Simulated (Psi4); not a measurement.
C3H8O, charge -1, doublet, at the geometry of the source list (a state made from the parent by changing its charge; the spin is typed, not shown lowest) (a gas-phase anion, which may not be bound at this level). Base run: HF/6-31G (Psi4).

Here is a job for Psi4.
```
memory 2 GB

molecule mol {
-1 2
C    -1.077100    0.685900   -0.085300
C    -0.007300   -0.395100   -0.243900
C     1.376400    0.137500    0.109500
O    -0.259000   -1.496600    0.611100
H    -0.855000    1.529400   -0.732400
H    -1.103200    1.028800    0.946000
H    -2.059500    0.297200   -0.348900
H    -0.003800   -0.743100   -1.292200
H     1.383000    0.471700    1.142900
H     2.112200   -0.652800   -0.002300
H     1.638800    0.967000   -0.540300
H    -1.145400   -1.830100    0.435900
}

set {
  basis 6-31g
  reference uhf
  stability_analysis check
  scf_type pk
}

energy('scf')
print_variables()
```

The bond that is stretched is that between atoms 10 and 3. A test that says stable can miss a lower solution.

The base run was repeated with changes; each row names its change, and settings that it needs were set with it.

| change | ΔE vs base (mEh) | <S^2> |
|---|---|---|
| base | 0.000 | 0.753 |
| stability_analysis = follow; reference = uhf | 0.000 | 0.753 |
| bond × 1.25 | 30.491 | 0.758 |
| stability_analysis = follow; reference = uhf; bond × 1.25 | 30.491 | 0.758 |
| bond × 1.5 | 16.157 | 0.759 |
| stability_analysis = follow; reference = uhf; bond × 1.5 | 16.157 | 0.759 |
| bond × 1.8 | 8.915 | 0.764 |
| stability_analysis = follow; reference = uhf; bond × 1.8 | 8.915 | 0.764 |
| bond × 2.2 | 11.749 | 0.771 |
| stability_analysis = follow; reference = uhf; bond × 2.2 | 11.749 | 0.771 |
| bond × 3.0 | 24.493 | 0.754 |
| stability_analysis = follow; reference = uhf; bond × 3.0 | 24.493 | 0.754 |

A gas-phase anion may not be bound at this level; its values then depend on the basis.

On stretching, the SCF can end on different states; <S^2> shows the spin contamination of each.
